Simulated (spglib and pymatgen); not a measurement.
This cell was written in a non-standard basis with a shifted origin.

```yaml
crystal:
  lattice:
    - [3.47884, 0.00000, 3.47884]
    - [-3.47884, -3.47884, -6.95768]
    - [6.95768, 0.00000, 0.00000]
  atoms:
    - { symbol: Cd, position: [0.47820, 0.51758, 0.08410] }
    - { symbol: Dy, position: [0.97820, 0.01758, 0.83410] }
    - { symbol: Ni, position: [0.73054, 0.76992, 0.45793] }
    - { symbol: Ni, position: [0.22586, 0.26524, 0.45793] }
    - { symbol: Ni, position: [0.72118, 0.26524, 0.96261] }
    - { symbol: Ni, position: [0.23522, 0.76992, 0.45793] }
```

Q: Reduce this cell to its standard setting and name the space group.

A: Cubic, point group -43m, Pearson symbol cF24; the primitive cell holds 6 atoms. Sites, in one of the equivalent choices of origin:

Space group F-43m (No. 216); a = b = c = 6.9577 Å, α = β = γ = 90.00°

```csv
atom,site,symmetry,x,y,z
Dy,4b,-43m,0.5000,0.5000,0.5000
Cd,4c,-43m,0.2500,0.2500,0.2500
Ni,16e,.3m,0.8762,0.8762,0.8762
```

Structure: Materials Project mp-1071811, relaxed with DFT. Analysis: spglib and pymatgen, 0.01 Å.
